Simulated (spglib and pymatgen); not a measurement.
## Pr5NiPb3 structure problem

```yaml
crystal:
  lattice:
    - [9.41590, 0.00000, 0.00000]
    - [-4.70795, 8.15441, 0.00000]
    - [0.00000, 0.00000, 6.96527]
  atoms:
    - { symbol: Pr, position: [0.76140, 0.76140, 0.25000] }
    - { symbol: Pr, position: [0.23860, 0.23860, 0.75000] }
    - { symbol: Pr, position: [0.00000, 0.76140, 0.75000] }
    - { symbol: Pr, position: [0.00000, 0.23860, 0.25000] }
    - { symbol: Pr, position: [0.23860, 0.00000, 0.25000] }
    - { symbol: Pr, position: [0.76140, 0.00000, 0.75000] }
    - { symbol: Pr, position: [0.66667, 0.33333, 0.00000] }
    - { symbol: Pr, position: [0.33333, 0.66667, 0.00000] }
    - { symbol: Pr, position: [0.33333, 0.66667, 0.50000] }
    - { symbol: Pr, position: [0.66667, 0.33333, 0.50000] }
    - { symbol: Ni, position: [0.00000, 0.00000, 0.50000] }
    - { symbol: Ni, position: [0.00000, 0.00000, 0.00000] }
    - { symbol: Pb, position: [0.59731, 0.00000, 0.25000] }
    - { symbol: Pb, position: [0.40269, 0.00000, 0.75000] }
    - { symbol: Pb, position: [0.59731, 0.59731, 0.75000] }
    - { symbol: Pb, position: [0.40269, 0.40269, 0.25000] }
    - { symbol: Pb, position: [0.00000, 0.59731, 0.25000] }
    - { symbol: Pb, position: [0.00000, 0.40269, 0.75000] }
```

Question: Give the reciprocal lattice vectors (with 2π) and the volume of the Brillouin zone.

Answer: rows in 1/Å:
```
0.6673  0.3853  0.0000
0.0000  0.7705  0.0000
0.0000  0.0000  0.9021
```

Zone volume 0.4638 Å⁻³.

Question: How many irreducible k-points remain of a Γ-centred 4×4×4 mesh, with time reversal?

Answer: 12 of 64.

The structure is the DFT-relaxed one (GGA, GGA+U or r2SCAN) of Materials Project entry mp-641069. Analysis: spglib and pymatgen, 0.01 Å.
